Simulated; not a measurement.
The band gap in a series of structures.

Cell A: TaAgO3 (cubic perovskite, Pm-3m), 5 atoms in the cell; this is a cell whose start was taken from, or built on, an entry of a structure database, and that this text hasn't matched to a measured one, k-point mesh 8×8×8 on the run's own vectors.
```yaml
crystal:
  lattice:
    - [3.99325, 0.00000, 0.00000]
    - [0.00000, 3.99325, 0.00000]
    - [0.00000, 0.00000, 3.99325]
  atoms:
    - { symbol: Ta, position: [0.00000, 0.00000, 0.00000] }
    - { symbol: Ag, position: [0.50000, 0.50000, 0.50000] }
    - { symbol: O, position: [0.00000, 0.00000, 0.50000] }
    - { symbol: O, position: [0.50000, 0.00000, 0.00000] }
    - { symbol: O, position: [0.00000, 0.50000, 0.00000] }
```

Cell B: TaAgO3 (R3c), 10 atoms in the cell; this is a cell whose start was taken from, or built on, an entry of a structure database, and that this text hasn't matched to a measured one, k-point mesh 8×8×8 on the run's own vectors.
```
AgTaO3
1.0
   -2.78406     4.82213     0.00000
   -5.56812     0.00000     0.00000
   -2.78406     1.60738     4.64200
Ta O Ag
2 6 2
Direct
  0.99646   0.99646   0.01061
  0.49646   0.49646   0.51061
  0.25301   0.69451   0.24319
  0.69451   0.80929   0.24319
  0.80929   0.25301   0.24319
  0.30929   0.19451   0.74319
  0.75301   0.30929   0.74319
  0.19451   0.75301   0.74319
  0.24892   0.24892   0.25323
  0.74892   0.74892   0.75323
```

Computed with an electronic-structure code (plane waves, PAW), the program's default PAW set, cutoff 500 eV. The structures are at rest with PBE; other levels are single points on them. Neutral cells; Fermi-Dirac smearing of at most 0.05 eV in the solids, energies taken to zero width. The lattices are those relaxed with PBE, so at other levels the solids can be strained. No structure search was made; lower ones may exist. The runs are scalar-relativistic, without spin-orbit coupling. A dispersion term ran beside these levels; it doesn't touch the electrons. Gaps are highest filled to lowest empty Kohn-Sham level on the run's k-point mesh, states of defects and surfaces included; edges off the mesh make the true gap smaller, and under 0.08 eV counts as none; a gap is called direct where the least direct separation is within 0.02 eV of it.

### Question
Predict the band gap (eV) of each cell with r2SCAN.

### Answer
```
system           r2SCAN
------  ---------------
A       2.33 (indirect)
B       2.42 (indirect)
```

With r2SCAN the value of B exceeds that of A by 0.09 eV.

The program is an electronic-structure code.
